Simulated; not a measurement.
Band structure of NaAlF4 (P4/mmm, 6 atoms in the cell).

```yaml
crystal:
  lattice:
    - [3.61788, 0.00000, 0.00000]
    - [0.00000, 3.61788, 0.00000]
    - [0.00000, 0.00000, 6.16409]
  atoms:
    - { symbol: Na, position: [0.00000, 0.00000, 0.00000] }
    - { symbol: Al, position: [0.50000, 0.50000, 0.50000] }
    - { symbol: F, position: [0.50000, 0.00000, 0.50000] }
    - { symbol: F, position: [0.00000, 0.50000, 0.50000] }
    - { symbol: F, position: [0.50000, 0.50000, 0.20773] }
    - { symbol: F, position: [0.50000, 0.50000, 0.79227] }
```

Computed with PBEsol, PAW files made with PBE (plane waves).

Settings: kpoints.mp_grid.grid = 6 6 4; hamiltonian.xc = pbesol; hamiltonian.pseudopotentials = {kind: paw} (the program's default PAW files); scf.occupations.method = fixed; kpoints.band_path.npoints = 8.

The starting cell comes from a database of computed structures (which also holds hypothetical and non-ambient phases and stackings), without a prior relaxation at this level.

Problem. Predict the gap along the standard path and the places of the band edges.

Solution. The gap along the path is 5.76 eV, from M to Γ; the smallest direct gap on it is 6.20 eV.

Levels in eV from the top of the valence band on the path, bands 17 to 24:
```
point     17     18     19     20     21     22     23     24
-----  -----  -----  -----  -----  -----  -----  -----  -----
Γ      -0.58  -0.48  -0.48  -0.44   5.76  10.17  10.43  13.04
X      -0.61  -0.53  -0.46  -0.02   8.89   9.35  11.88  12.46
M      -1.15  -0.44   0.00   0.00  10.23  11.45  11.45  11.57
Z      -0.80  -0.80  -0.27  -0.27   6.72   7.90  11.85  13.90
R      -0.75  -0.74  -0.31  -0.24   9.04   9.92  10.86  11.53
A      -0.77  -0.44  -0.24  -0.24   9.87  11.54  11.54  11.99
```

Keys are those of the program.
